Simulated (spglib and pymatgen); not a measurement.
Space group Fm-3c (No. 226); a = 10.234 Å, b = 10.234 Å, c = 10.234 Å, α = 90.00°, β = 90.00°, γ = 90.00°

```tsv
atom	site	symmetry	x	y	z
Gd	8a	432	0.2500	0.2500	0.2500
Be	8b	m-3.	0.0000	0.0000	0.0000
Be	96i	m..	0.0000	0.1760	0.1135
```

How many optical modes are there at Γ, of which symmetry, and which show in IR and Raman spectra?

Point group m-3m, 28 atoms in the primitive cell, 84 modes. Γ = 2A1g + 2A2g + 4Eg + 5T1g + 4T2g + A1u + A2u + 2Eu + 7T1u + 6T2u. Acoustic: T1u. IR active: 6T1u. Raman active: 2A1g + 4Eg + 4T2g. Silent: 2A2g + 5T1g + A1u + A2u + 2Eu + 6T2u. (Labels as in phonopy's character tables, standard setting.)

The structure is the DFT-relaxed one (GGA, GGA+U or r2SCAN) of Materials Project entry mp-1194291. Worked out with spglib and pymatgen to 0.01 Å.
